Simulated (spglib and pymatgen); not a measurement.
LaSnPt: one structure

```
CELL_PARAMETERS angstrom
      7.57927     0.00000     0.00000
      0.00000     4.64195     0.00000
      0.00000     0.00000     8.04579
ATOMIC_POSITIONS crystal
  La 0.48344 0.75000 0.80666
  La 0.51656 0.25000 0.19334
  La 0.01656 0.25000 0.30666
  La 0.98344 0.75000 0.69334
  Sn 0.67217 0.25000 0.58262
  Sn 0.32783 0.75000 0.41738
  Sn 0.82783 0.75000 0.08262
  Sn 0.17217 0.25000 0.91738
  Pt 0.79170 0.25000 0.90744
  Pt 0.20830 0.75000 0.09256
  Pt 0.70830 0.75000 0.40744
  Pt 0.29170 0.25000 0.59256
```

### Question
Give the reciprocal lattice vectors (with 2π) and the volume of the Brillouin zone.

### Answer
rows in 1/Å:
```
0.8290  0.0000  0.0000
0.0000  1.3536  0.0000
0.0000  0.0000  0.7809
```

Zone volume 0.8763 Å⁻³.

### Question
Reduce the Γ-centred 6×10×6 Monkhorst–Pack mesh by symmetry and time reversal: how many points are left?

### Answer
96 of 360.

Coordinates from mp-3076 of the Materials Project (computed, not measured). (spglib and pymatgen; tolerance 0.01 Å.)
